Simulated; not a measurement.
How a calculation on Ca3Zr (P1, 4 atoms in the cell) responds to its settings

```
CELL_PARAMETERS angstrom
     -2.51356     2.51356     5.59880
      2.51356    -2.51356     5.59880
      2.51356     2.51356    -5.59880
ATOMIC_POSITIONS crystal
  Ca 0.51410 0.50084 0.00886
  Ca 0.73800 0.24891 0.48288
  Ca 0.24895 0.75511 0.51004
  Zr 0.99894 0.99514 0.99822
```

Base run A: PBE, self-consistent single point.

Its settings: kpoints.mp_grid.grid = 6 6 8; kpoints.mp_grid.shift = 0.5 0.5 0.5; hamiltonian.xc = pbe; hamiltonian.pseudopotentials = {kind: paw} (the program's default PAW files); scf.occupations.method = cold; scf.occupations.width = 0.05 eV.

The starting cell was generated: these elements placed on a structure prototype, without a prior relaxation; it need not be a known phase or ordering of this composition. Its atoms were displaced at random. The program's pressure includes its estimate of the finite-basis (Pulay) stress.

A dash stands where there is no value to compare (another energy zero or no entropy term, no result, no spin, no clean gap, or a mesh too coarse for one). 

Runs:
- B: hamiltonian.dispersion: default → d3bj [PBE-D3BJ]
- C: hamiltonian.dispersion: default → d3bjatm [PBE-D3BJ-ATM]
- D: hamiltonian.xc: pbe → rpbe; hamiltonian.dispersion: default → d3bjatm [RPBE-D3BJ-ATM]
- E: hamiltonian.dispersion: default → d4 [PBE-D4]

```
run  pressure (GPa)  largest force (eV/Å)  dispersion energy (eV/atom)
---  --------------  --------------------  ---------------------------
A             -0.92                 0.277                            –
B             -2.22                 0.278                       -0.289
C             -2.10                 0.278                       -0.277
D            -11.76                 0.236                       -1.506
E             -1.37                 0.278                       -0.103
```

Run D against A: The pressure goes from -0.92 to -11.76 GPa and the largest force goes from 0.277 to 0.236 eV/Å.

Run B against A: The pressure goes from -0.92 to -2.22 GPa and the largest force hardly changes (0.277 to 0.278 eV/Å).

Run C against A: The pressure goes from -0.92 to -2.10 GPa and the largest force moves little (0.277 to 0.278 eV/Å).

Keys are those of the program.
